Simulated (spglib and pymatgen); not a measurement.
Tm2(Ga3Co)3: one structure

```cif
data_Co12Ga36Tm8
_chemical_formula_sum 'Tm8 Ga36 Co12'
_space_group_name_H-M_alt 'Cmcm'
_space_group_IT_number 63
_space_group_name_Hall '-C 2c 2'
_cell_length_a 12.73740
_cell_length_b 7.37028
_cell_length_c 9.37441
_cell_angle_alpha 90.000
_cell_angle_beta 90.000
_cell_angle_gamma 90.000
loop_
_atom_site_label
_atom_site_type_symbol
_atom_site_symmetry_multiplicity
_atom_site_Wyckoff_symbol
_atom_site_fract_x
_atom_site_fract_y
_atom_site_fract_z
_atom_site_occupancy
Tm1 Tm 8 g 0.16407 0.16733 0.25000 1
Ga1 Ga 16 h 0.33282 0.33326 0.07289 1
Ga2 Ga 8 f 0.00000 0.33452 0.05836 1
Ga3 Ga 4 c 0.00000 0.12073 0.75000 1
Ga4 Ga 8 g 0.39254 0.05710 0.25000 1
Co1 Co 4 a 0.00000 0.00000 0.00000 1
Co2 Co 8 e 0.32818 0.00000 0.00000 1
```

### Question
Which lines does a powder of this crystal give with Cu Kα radiation (λ = 1.54184 Å)?

### Answer
Simulated powder pattern, Cu Kα, λ = 1.54184 Å (kinematic, ideal powder, no thermal factors, no anomalous dispersion; the 30 strongest lines at most, above 1 %, up to 2θ = 90°):

```csv
2θ (°),I/Imax (%),hkl
25.98,6.9,(021)
26.02,15,(311)
28.02,6.2,(400)
29.58,13,(221)
34.04,11,(402)
37.27,8.2,(130)
37.35,6.5,(510)
37.75,49,(023)
37.77,100,(313)
38.41,24,(004)
38.58,20,(421)
40.41,7.3,(223)
42.13,14,(132)
42.20,13,(512)
42.51,69,(330)
42.59,34,(600)
47.66,12,(423)
58.12,8.2,(043)
58.20,17,(623)
58.62,12,(334)
59.13,7.8,(006)
62.80,5.9,(425)
64.83,7.3,(316)
74.62,16,(353)
74.67,16,(643)
74.75,16,(913)
75.51,7.1,(336)
75.56,7.5,(317)+(606)
77.90,8.6,(930)
80.69,7.7,(626)
```

Structure: Materials Project mp-1194327, relaxed with DFT. By spglib and pymatgen, symprec 0.01 Å.
